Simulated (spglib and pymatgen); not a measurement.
Simulated powder pattern, Cu Kα, λ = 1.54184 Å (kinematic, ideal powder, no thermal factors, no anomalous dispersion; the 14 strongest lines at most, above 1 %, up to 2θ = 90°):

```csv
2θ (°),I/Imax (%)
22.08,39
23.60,100
27.67,23
33.46,54
38.74,84
40.32,27
45.86,16
47.93,45
51.99,18
52.10,15
61.55,14
63.25,19
70.13,14
76.70,21
```

### Question
Which structure gives this pattern?
A) MgSe, Fm-3m (No. 225), a = b = c = 5.4675 Å, α = β = γ = 90.00°
B) NaSe, P6₃/mmc (No. 194), a = b = 4.6485 Å, c = 10.7614 Å, α = β = 90.00°, γ = 120.00°
C) PbSe, Fm-3m (No. 225), a = b = c = 6.1817 Å, α = β = γ = 90.00°
D) PtSe2, P-3m1 (No. 164), a = b = 3.7173 Å, c = 5.8201 Å, α = β = 90.00°, γ = 120.00°

### Answer
B, NaSe, P6₃/mmc (No. 194), a = b = 4.6485 Å, c = 10.7614 Å, α = β = 90.00°, γ = 120.00°

Other candidates: MgSe, DFT-relaxed, Materials Project mp-10760; PtSe2, DFT-relaxed, Materials Project mp-1115; PbSe, DFT-relaxed, Materials Project mp-2201.

Coordinates from mp-15668 of the Materials Project (computed, not measured). By spglib and pymatgen, symprec 0.01 Å.
